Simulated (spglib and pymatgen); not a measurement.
```
ScB12
1.0
    0.00000     3.70206     3.70206
    3.70206     0.00000     3.70206
    3.70206     3.70206     0.00000
Sc B
1 12
Direct
  0.00000   0.00000   0.00000
  0.83864   0.16136   0.50000
  0.16136   0.83864   0.50000
  0.50000   0.50000   0.16136
  0.50000   0.50000   0.83864
  0.50000   0.83864   0.16136
  0.50000   0.16136   0.83864
  0.16136   0.50000   0.50000
  0.83864   0.50000   0.50000
  0.16136   0.50000   0.83864
  0.83864   0.50000   0.16136
  0.50000   0.16136   0.50000
  0.50000   0.83864   0.50000
```

Q: Compute the reciprocal basis b1, b2, b3 (a_i·b_j = 2π δ_ij).

A: rows in 1/Å:
```
-0.8486   0.8486   0.8486
 0.8486  -0.8486   0.8486
 0.8486   0.8486  -0.8486
```

Zone volume 2.444 Å⁻³.

Q: How many irreducible k-points remain of a Γ-centred 5×5×5 mesh, with time reversal?

A: 10 of 125.

Coordinates from mp-8772 of the Materials Project (computed, not measured). Worked out with spglib and pymatgen to 0.01 Å.
